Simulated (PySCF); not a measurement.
PySCF input for GeH₈N₂Si, SMILES N[SiH2][NH][GeH3], IEF-PCM-PBE0/def2-SVP. Coordinates come from a r2SCAN-D4/def2-SVP optimisation. The structure was generated by enumeration, and PubChem lists no compound with its InChIKey, so it may never have been made. Other conformers were not sampled.

```python
import numpy as np
from pyscf import gto, scf, dft
from pyscf.solvent import pcm

mol = gto.M(
    atom='''
    Si    1.66456672    0.25798173   -0.35011086
    N     2.80680322    0.45273003    0.93043129
    N     0.23296177   -0.49597160    0.27155917
    Ge   -1.52798779   -0.13522623   -0.11796134
    H     2.42273352   -0.53096324   -1.37423550
    H     1.14972329    1.50125971   -1.01297561
    H     2.60439223    1.03892660    1.73433729
    H     3.80175320    0.43124231    0.73227360
    H     0.37964340   -1.34098031    0.82229959
    H    -2.36155172   -0.39660241    1.14858331
    H    -2.07206849   -1.02314771   -1.25599418
    H    -1.61130508    1.33845147   -0.53190704
    ''',
    basis='def2-SVP',
    charge=0,
    spin=0,
    max_memory=1600,
    verbose=3,
)
mf = dft.RKS(mol, xc='pbe0').density_fit(auxbasis='def2-universal-jkfit')
mf.grids.level = 3
mf.conv_tol = 1e-9
mf.max_cycle = 100
mf.kernel()
res = {}
for name, eps in {'water': 78.355, 'ethylethanoate': 5.9867, 'acetonitrile': 35.688}.items():
    s = mf.PCM()
    s.with_solvent.method, s.with_solvent.eps, s.with_solvent.lebedev_order = 'IEF-PCM', eps, 29
    s.kernel(mf.make_rdm1())
    res[name] = (s.e_tot, eps, s.dip_moment(), s.mo_energy, s.converged)
    print(f'{name}: electrostatic solvation free energy {(s.e_tot - mf.e_tot) * 627.509474:.3f} kcal/mol')
```

Output:

```
converged SCF energy = -2479.90558214549

WARN: PCM is an experimental feature. It is still in testing.
Features and APIs may be changed in the future.

converged SCF energy = -2479.91126912416
Dipole moment(X, Y, Z, Debye):  0.76127,  0.01731,  1.48154
water: electrostatic solvation free energy -3.569 kcal/mol

WARN: PCM is an experimental feature. It is still in testing.
Features and APIs may be changed in the future.

converged SCF energy = -2479.90991949043
Dipole moment(X, Y, Z, Debye):  0.73926,  0.03459,  1.40315
ethylethanoate: electrostatic solvation free energy -2.722 kcal/mol

WARN: PCM is an experimental feature. It is still in testing.
Features and APIs may be changed in the future.

converged SCF energy = -2479.91112263551
Dipole moment(X, Y, Z, Debye):  0.75895,  0.01936,  1.47301
acetonitrile: electrostatic solvation free energy -3.477 kcal/mol
```

Self-consistency was reached.
